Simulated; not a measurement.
Output of an unnamed-code run (abridged):

```
WARN output.stress: scf.convergence.dr2_threshold = 1e-7 eV (the SCF's general default) is looser than the 6e-10 eV advised for a printed stress (1e-10 eV for …
WARN output.stress: scf.exx.energy_threshold = 1e-6 eV is looser than the 6e-8 eV advised for a stress under a hybrid functional (1e-8 eV for each atom of the …
WARN dft: RAYON_NUM_THREADS=1 ignored (pool sized by the plan → 1); use --threads N
Pseudopotentials: kind: paw
Pseudopotential: Ti, paw, valence charge 12
Pseudopotential: O, paw, valence charge 6
davidson cushion auto → on  (no smearing: the cushion is to keep the highest requested band from converging to the state above it …
Crystal: 6 atoms, lattice volume = 62.613 Å³
Basis set: ecut = 420 eV, 1217 PW (Γ), exchange–correlation on 64×64×40 points (8 copies of the dense FFT grid, shifted against one another)
Bands: 30, of which v1, the nominal top of the filled ones, is band 24 counted from 1 (23 counted from 0)
Symmetry: 1 space group operations
Space group: P1 (ITA 1), of the structure as read, at distance tolerance 4.0e-5 Å
k-points: 23 of 45 (time reversal used)
PAW frozen core: Ti, regenerated for the run's functional, and the local potential with it
PAW frozen core: O, regenerated for the run's functional, and the local potential with it
Initial density: superposition of atomic densities (neutral atoms: chi_scale 0, normalization atom), corrected by the library's trained network
Initial wavefunctions: pseudopotential atomic-orbital guess
Eigensolver: davidson
Functional: x = pbe(κ = 0.804, μ = 0.2195149727645171), c = pbe(β = 0.06672455060314922), warm-up for x = pbe(κ = 0.804, μ = 0.2195149727645171) + 0.25 (exact − pbe) at short range (hse, ω = 0.20786987370883472 Å⁻¹), c = pbe(β = [...]
   [... inner SCF lines left out ...]
SCF 1 stopped early in 4 iterations: F = -7277.261351 eV  dr2 = 1.04e-5
Functional: x = pbe(κ = 0.804, μ = 0.2195149727645171) + 0.25 (exact − pbe) at short range (hse, ω = 0.20786987370883472 Å⁻¹), c = pbe(β = 0.06672455060314922); HSE06 as pw.x's `hse` composes it (authors' and Libxc's form: `xc: wpbeh`)
Exchange kernel: α = 0.2500, screened, ω = 0.2079 Å⁻¹, Wigner–Seitz truncation, v(0) = 1018.2483 eV·Å³, q-mesh 3×3×5, nearest image of the exchange supercell L = 13.80 Å, pair-density grid 24×24×15, without the augmentation charges, whose exchange [...]
SCF 2 stopped early in 7 iterations: F = -7275.782735 eV  dr2 = 9.39e-6
hybrid outer 1: dexx = +5.501e-2 eV, tail = 1.63e-4 eV
Exchange kernel: α = 0.2500, screened, ω = 0.2079 Å⁻¹, Wigner–Seitz truncation, v(0) = 1018.2483 eV·Å³, q-mesh 3×3×5, nearest image of the exchange supercell L = 13.80 Å, pair-density grid 24×24×15, without the augmentation charges, whose exchange [...]
SCF 3 converged in 8 iterations: F = -7275.781355 eV  dr2 = 3.46e-9
hybrid outer 2: dexx = +4.593e-6 eV, tail = 6.07e-8 eV, Δε = 5.68e-3 eV (about 1.25e-4 eV left of the loop's levels), ΔF = 1.56e-2 eV/Å (tail 1.68e-3)
Exchange kernel: α = 0.2500, screened, ω = 0.2079 Å⁻¹, Wigner–Seitz truncation, v(0) = 1018.2483 eV·Å³, q-mesh 3×3×5, nearest image of the exchange supercell L = 13.80 Å, pair-density grid 24×24×15, without the augmentation charges, whose exchange [...]
SCF 4 converged in 2 iterations: F = -7275.781355 eV  dr2 = 1.17e-9
hybrid outer 3: dexx = +3.764e-9 eV, tail = 2.52e-9 eV, Δε = 1.66e-4 eV (about 3.69e-5 eV left of the loop's levels), ΔF = 6.56e-5 eV/Å (tail 3.25e-4)
hybrid SCF converged: 3 outer / 17 inner (+4 warm-up), last move |dexx| = 3.76e-9 eV, tail = 2.52e-9 eV
Stability not checked (fock_operator)
Free energy (F): -7275.781355 eV
Frozen-core exchange: fock
Harris-Foulkes:  -7275.781355 eV  (|F-HF|=3.00e-10)
Internal energy: -7275.781355 eV  (E = F + TS)
E sigma→0 (E₀):  -7275.781355 eV
Fermi energy:    8.165869 eV
--- Per-component energies (eV) ---
  E_band       = -507.877535
  E_kinetic    = 1249.226568
  E_local      = -3068.806265  (includes V_loc(G=0)·N_el)
  E_nonlocal   = 185.225412
  E_hartree    = 1162.795841
  E_xc         = -396.615300
  E_vxc        = -497.920008  (∫ρ·V_xc dr)
  E_exx        = -156.999214  (= α·E_x^exact, valence–valence)
  E_paw        = -2658.204238  (= ΣΔE_a)
  E_vpaw       = -387.206637  (= ΣTr[D̂ρ^β])
  E_aug_tail   = 0.010039  (compensation charges beyond the density's cutoff)
  E_ewald      = -3591.963679
  E_core_change = -0.450516  (= ΣΔE_core)
  E_smearing   = -0.000000  (= −TS)
  E_closure    = -0.000002  (closes the sum)
  Σ components = -7275.781355   (vs F -7275.781355, Δ=-9.09e-13)
--- Forces (eV/Å), atoms counted from 1 ---
  atom   1  Ti     0.51868696     0.18800121    -0.02395805
  atom   2  Ti    -0.54069607     0.03215322    -0.00831374
  atom   3  O     -0.23976441    -0.47600781     0.01929212
  atom   4  O      0.57804546     0.23742379    -0.11450636
  atom   5  O     -0.19373138    -0.04212453    -0.17937553
  atom   6  O     -0.12252864     0.06059775     0.30683372
  max |Σ_I F_I| component: 4.36e-5 eV/Å
--- Stress (GPa, compression-positive) ---
       -2.912065       0.041165       0.583427
        0.041165      -3.147928      -0.315305
        0.583427      -0.315305      -4.206077
  P = ⅓ Tr σ = -3.4220 GPa (-34.220 kbar)
  The stress holds the Pulay correction. Without it, at fixed plane waves, as pw.x and ABINIT print it: P = -3.9756 GPa
--- Band table (eV; the first three rows and the last of 23) ---
  k-point 0: bands = ["-53.1122", "-53.0151", "-27.7654", "-27.7461", "-27.5724", "-27.5544", "-27.5470", "-27.4478", "-11.8099", "-10.5687", "-9.7701", "-9.7448", "1.8564", "2.3325", "2.8135", "3.9521", "3.9958", "5.3037", "5.3571", "5.9400", [...]
  k-point 1: bands = ["-53.0977", "-53.0009", "-27.7214", "-27.7128", "-27.7086", "-27.6233", "-27.5561", "-27.5490", "-11.3940", "-10.3603", "-9.9487", "-9.9309", "2.4332", "2.7504", "3.3151", "3.6679", "3.6935", "4.8781", "5.9620", "5.9829", [...]
  k-point 2: bands = ["-53.0741", "-52.9779", "-27.9718", "-27.8949", "-27.6497", "-27.6338", "-27.5530", "-27.5324", "-10.5813", "-10.3119", "-10.2298", "-10.0644", "3.2179", "3.2612", "3.8681", "3.9203", "4.0115", "4.4661", "4.7113", "5.4863", [...]
  k-point 22: bands = ["-53.0972", "-53.0014", "-27.7296", "-27.7116", "-27.6981", "-27.6264", "-27.5683", "-27.5432", "-10.9343", "-10.5779", "-10.1585", "-10.0304", "2.5546", "3.1113", "3.2053", "3.4209", "4.8809", "5.0075", "5.4746", "5.7972", [...]
```

The structure:

```xyz
6
Lattice="4.5998 0.0000 0.0000 0.0000 4.5998 0.0000 0.0000 0.0000 2.9592" Properties=species:S:1:pos:R:3 pbc="T T T"
Ti     2.2771     2.3099    -0.0078
Ti     0.0261     0.0098     1.4586
O      3.1816     3.2101     1.4879
O      1.3707     1.3929     1.4992
O      3.7324     0.8934     0.0213
O      0.9116     3.6835    -0.0205
```

Q: What input produced this log?

A: Other spellings and defaults could give the same log, and not every line can be read from it. The input that was run (DFT, HSE06, plane waves, default PAW files made with PBE):

Input for the unnamed code:
```yaml
# TiO2
crystal:
  lattice:
    - [4.599840, 0.000000, 0.000000]
    - [0.000000, 4.599840, 0.000000]
    - [0.000000, 0.000000, 2.959210]
  atoms:
    - { symbol: Ti, position: [0.495044, 0.502179, -0.002625] }
    - { symbol: Ti, position: [0.005682, 0.002128, 0.492897] }
    - { symbol: O, position: [0.691677, 0.697862, 0.502805] }
    - { symbol: O, position: [0.297999, 0.302815, 0.506626] }
    - { symbol: O, position: [0.811418, 0.194234, 0.007213] }
    - { symbol: O, position: [0.198180, 0.800781, -0.006915] }
basis:
  ecutwfc: 420.0
kpoints:
  mp_grid: { grid: [3, 3, 5] }
hamiltonian:
  xc: hse06
  pseudopotentials: { kind: paw }
scf:
  occupations: { method: fixed }
output:
  forces: true
  eigenvalues: true
  stress: true
```

The starting cell comes from a database of computed structures (which also holds hypothetical and non-ambient phases and stackings), without a prior relaxation at this level. Its atoms were displaced at random from the sites of space group no. 136. With a pressure of about -3 GPa the cell is away from its equilibrium volume at this level. The unnamed code's pressure includes its estimate of the finite-basis (Pulay) stress. Without the estimate this run gives -3.98 GPa.

The unnamed code is a program for electronic structure.
